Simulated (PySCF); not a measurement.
Gas-phase reaction: SiHF3 + 3 H ⇌ SiH4 + 3 F

Energies from PySCF, thermal terms from the rigid-rotor harmonic-oscillator model, ideal gas at 1 bar. Table values come from the NASA 1993 polynomials. † marks an energy on the PBE0/def2-TZVP geometry and frequencies. CCSD(T) freezes the core. Open shells (unrestricted): H (multiplicity 2), F (multiplicity 2); the rest are closed-shell singlets. Spin-orbit splitting is ignored; it lowers the true energy and changes the entropy of F. CCSD(T) isn't extrapolated to the basis-set limit. The table's entry may be an old estimate for SiHF3 (not checked at source).

CCSD(T)/def2-SVP† gives ΔH°(298 K) = 679.1 kJ.

**Question.** What does LDA/def2-TZVP† give, and where does the table lie?

**Answer.** LDA/def2-TZVP†: 994.2 kJ. Table: 819.3 kJ.
